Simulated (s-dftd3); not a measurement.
H2I2Si (SMILES I[SiH2]I), singlet, at a GFN2-xTB geometry; D3(op) for revpbe (s-dftd3 1.4.0).

Input for s-dftd3:
```
$ s-dftd3 mol.xyz --op revpbe --json dftd3.json --noedisp --grad

# file mol.xyz
5

Si     0.00263397    -1.21615354     0.04590132
I      2.00783398     0.20206692    -0.01564962
I     -2.00869176     0.19398498     0.00070142
H      0.00918848    -1.93604203     1.30014916
H     -0.00060186    -2.02855865    -1.15051312
```

Output, abridged:

```
-----------------------------------
 s i m p l e   D F T - D 3  v1.4.0
-----------------------------------

Optimized power damping: revpbe-D3(op)
--------------------
   s6        1.0000
   s8        1.4477
   s9        0.0000
   a1        0.6000
   a1        2.5000
  alp       14.0000
 beta        0.0000
--------------------

Dispersion energy:      -1.3758649063810E-02 Eh

Gradient norm:           2.6104860649277E-03 Eh/a0
--------------------------------------------------
     #    Z           dE/dx      dE/dy      dE/dz
--------------------------------------------------
     1   14 Si    2.824E-07 -1.304E-04  4.922E-06
     2   53 I     1.436E-03  7.386E-04 -3.362E-05
     3   53 I    -1.439E-03  7.328E-04 -2.192E-05
     4    1 H     3.782E-06 -6.485E-04  6.084E-04
     5    1 H    -8.771E-07 -6.925E-04 -5.578E-04
--------------------------------------------------

Virial:
--------------------------------------------------
      component           x          y          z
--------------------------------------------------
          x       1.091E-02  9.638E-06 -3.315E-05
          y       9.638E-06  5.878E-03 -1.198E-04
          z      -3.315E-05 -1.198E-04  2.709E-03
--------------------------------------------------

[Info] JSON dump of results written to 'dftd3.json'
```
